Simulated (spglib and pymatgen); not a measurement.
Simulated powder pattern, Fe Kα, λ = 1.93735 Å (kinematic, ideal powder, no thermal factors, no anomalous dispersion; the 14 strongest lines at most, above 1 %, up to 2θ = 90°):

| 2θ (°) | I/Imax (%) |
|---|---|
| 14.21 | 2.8 |
| 20.15 | 4.9 |
| 24.75 | 1.9 |
| 37.50 | 100 |
| 42.93 | 1.2 |
| 43.57 | 57 |
| 47.86 | 3.2 |
| 56.74 | 4.0 |
| 61.34 | 2.0 |
| 63.32 | 37 |
| 75.98 | 36 |
| 76.43 | 1.2 |
| 78.23 | 1.9 |
| 80.01 | 12 |

Task: Which structure gives this pattern?
A. Sr19In8N7, Fm-3m (No. 225), a = b = c = 15.6591 Å, α = β = γ = 90.00°
B. SrWN3, C2/m (No. 12), a = 12.2737 Å, b = 3.8225 Å, c = 6.7007 Å, α = γ = 90.00°, β = 103.58°
C. AlIn2N3, Cmc2₁ (No. 36), a = 10.2962 Å, b = 5.9257 Å, c = 5.5000 Å, α = β = γ = 90.00°
D. Sr2In4Au3, P-62m (No. 189), a = b = 15.0677 Å, c = 4.6159 Å, α = β = 90.00°, γ = 120.00°

Result: A, Sr19In8N7, Fm-3m (No. 225), a = b = c = 15.6591 Å, α = β = γ = 90.00°

Other candidates: Sr2In4Au3, DFT-relaxed, Materials Project mp-1209343; AlIn2N3, DFT-relaxed, Materials Project mp-1245824; SrWN3, DFT-relaxed, Materials Project mp-989513.

Structure: Materials Project mp-641775, relaxed with DFT. By spglib and pymatgen, symprec 0.01 Å.
